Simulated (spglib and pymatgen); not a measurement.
A powder of Ba(AgGe)2 is tetragonal.

Simulated powder pattern, Cu Kα, λ = 1.54184 Å (kinematic, ideal powder, no thermal factors, no anomalous dispersion; the 18 strongest lines at most, above 1 %, up to 2θ = 90°):

| 2θ (°) | I/Imax (%) |
|---|---|
| 16.58 | 5.7 |
| 31.64 | 37 |
| 31.99 | 100 |
| 33.52 | 7.0 |
| 38.79 | 55 |
| 43.66 | 18 |
| 46.76 | 17 |
| 50.89 | 19 |
| 52.18 | 7.5 |
| 56.01 | 18 |
| 58.96 | 12 |
| 62.32 | 14 |
| 65.97 | 23 |
| 73.59 | 6.8 |
| 83.22 | 5.7 |
| 83.43 | 11 |
| 85.72 | 8.2 |
| 88.65 | 5.5 |

### Question
Assign Miller indices and find the cell.

### Answer
Centring I, a = b = 4.644 Å, c = 10.695 Å, α = β = γ = 90.00°. Lines: 16.58° (002), 31.64° (103), 31.99° (112), 33.52° (004), 38.79° (200), 43.66° (114), 46.76° (105), 50.89° (213), 52.18° (204), 56.01° (220), 58.96° (116), 62.32° (215), 65.97° (312), 73.59° (314), 83.22° (400), 83.43° (208), 85.72° (316), 88.65° (325). The structure behind the pattern has space group I4/mmm (No. 139); the lines alone need not fix it.

Coordinates from mp-13910 of the Materials Project (computed, not measured). Worked out with spglib and pymatgen to 0.01 Å.
